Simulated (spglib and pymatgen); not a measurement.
Simulated powder pattern, Fe Kα, λ = 1.93735 Å (kinematic, ideal powder, no thermal factors, no anomalous dispersion; the 14 strongest lines at most, above 1 %, up to 2θ = 90°):

```
2θ (°)  I/Imax (%)
------  ----------
22.96          100
45.58           25
45.63           13
46.91          4.8
47.63          8.5
55.39           23
55.43           46
60.69          8.5
73.94          8.9
81.57           13
81.82          6.4
82.66          6.7
82.85           13
87.48          4.8
```

### Question
Pick the candidate that matches the pattern.
A) Li3Fe2CoO6, C2/m (No. 12), a = 12.9056 Å, b = 2.9335 Å, c = 5.9175 Å, α = γ = 90.00°, β = 104.29°
B) Li2FeO2F, P-3m1 (No. 164), a = b = 2.9674 Å, c = 14.4911 Å, α = β = 90.00°, γ = 120.00°
C) Li3Fe2CuO6, C2/m (No. 12), a = 13.0412 Å, b = 2.9792 Å, c = 5.9669 Å, α = γ = 90.00°, β = 103.87°
D) Li3Mn2CoO6, C2 (No. 5), a = 5.2523 Å, b = 8.7476 Å, c = 5.2393 Å, α = γ = 90.00°, β = 112.05°

### Answer
A, Li3Fe2CoO6, C2/m (No. 12), a = 12.9056 Å, b = 2.9335 Å, c = 5.9175 Å, α = γ = 90.00°, β = 104.29°

Other candidates: Li3Fe2CuO6, DFT-relaxed, Materials Project mp-755180; Li2FeO2F, DFT-relaxed, Materials Project mp-754758; Li3Mn2CoO6, DFT-relaxed, Materials Project mp-1304294.

Structure: Materials Project mp-761592, relaxed with DFT. Analysis: spglib and pymatgen, 0.01 Å.
